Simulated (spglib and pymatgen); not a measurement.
**YMgAg structure problem**

The cell below is in an arbitrary setting: basis, origin, orientation and order of atoms are not standard.

```xyz
9
Lattice="7.7482 0.0000 -4.0636 3.8741 6.7101 -4.0636 3.8741 6.7101 0.0000" Properties=species:S:1:pos:R:3 pbc="T T T"
Ag     5.5700     6.2864    -2.0840
Ag     9.4441     8.5231    -4.1158
Ag     9.4440     4.0496    -4.1158
Mg     8.4884    11.3413    -4.1158
Mg     0.7403     1.2314    -0.0522
Mg     7.4812     6.2864    -4.1158
Y     11.0442    10.2250    -6.1477
Y      3.2960     2.3477    -2.0840
Y     10.1179     6.2864    -6.1477
```

Reduce this cell to its standard setting and name the space group.

Hexagonal, point group -6m2, Pearson symbol hP9; the primitive cell holds 9 atoms. Sites, in one of the equivalent choices of origin:

Space group P-62m (No. 189); a = b = 7.748 Å, c = 4.064 Å, α = β = 90.00°, γ = 120.00°

| atom | site | symmetry | x | y | z |
|---|---|---|---|---|---|
| Y | 3g | m2m | 0.4130 | 0.4130 | 0.5000 |
| Mg | 3f | m2m | 0.0000 | 0.2467 | 0.0000 |
| Ag | 2c | -6.. | 0.3333 | 0.6667 | 0.0000 |
| Ag | 1b | -62m | 0.0000 | 0.0000 | 0.5000 |

The structure is the DFT-relaxed one (GGA, GGA+U or r2SCAN) of Materials Project entry mp-30737. (spglib and pymatgen; tolerance 0.01 Å.)
